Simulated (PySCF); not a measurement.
Gas-phase reaction: 2 SiHCl + SiCl₃ → 2 SiCl₂ + SiH₂Cl

Method: PySCF energies (xtb for GFN2) plus ideal-gas RRHO corrections (1 bar). † marks an energy on the PBE0/def2-TZVP geometry and frequencies; other levels use their own. 6-31G* has spherical d functions here. Open shells (unrestricted): SiCl₃ (multiplicity 2), SiH₂Cl (multiplicity 2); the rest are closed-shell singlets. GFN2 has no spin-polarisation term. B3LYP is the form with VWN-RPA correlation. SiHCl, SiH₂Cl: computed as isolated molecules; such fragments, hydroxides, amides, oligomers or adducts are transient or little studied in the gas. The harmonic model lacks anharmonicity and excited electronic states, which grow with temperature; levels with a mode under 35 cm⁻¹ are left out.

ΔH° and ΔS° at 298 K: B3LYP/6-31G* -106 kJ, 3 J/K; BLYP/def2-TZVP† -109 kJ, 3 J/K; GFN2-xTB -86 kJ, 2 J/K; HF/6-31G* -87 kJ, 4 J/K; HF/def2-TZVP† -89 kJ, 3 J/K.

Problem. With the heat capacities included, give log10 K (1 bar) at 1000, 1400, 1600, 1800, 2500 K from B3LYP/6-31G*, BLYP/def2-TZVP†, GFN2-xTB, HF/6-31G*, HF/def2-TZVP†.

Solution. 
```json
[
 {"T (K)": "1000", "B3LYP/6-31G*": "5.7", "BLYP/def2-TZVP†": "5.8", "GFN2-xTB": "4.5", "HF/6-31G*": "4.7", "HF/def2-TZVP†": "4.8"},
 {"T (K)": "1400", "B3LYP/6-31G*": "4.0", "BLYP/def2-TZVP†": "4.2", "GFN2-xTB": "3.2", "HF/6-31G*": "3.4", "HF/def2-TZVP†": "3.4"},
 {"T (K)": "1600", "B3LYP/6-31G*": "3.5", "BLYP/def2-TZVP†": "3.6", "GFN2-xTB": "2.8", "HF/6-31G*": "3.0", "HF/def2-TZVP†": "3.0"},
 {"T (K)": "1800", "B3LYP/6-31G*": "3.1", "BLYP/def2-TZVP†": "3.2", "GFN2-xTB": "2.5", "HF/6-31G*": "2.6", "HF/def2-TZVP†": "2.7"},
 {"T (K)": "2500", "B3LYP/6-31G*": "2.3", "BLYP/def2-TZVP†": "2.3", "GFN2-xTB": "1.8", "HF/6-31G*": "1.9", "HF/def2-TZVP†": "1.9"}
]
```
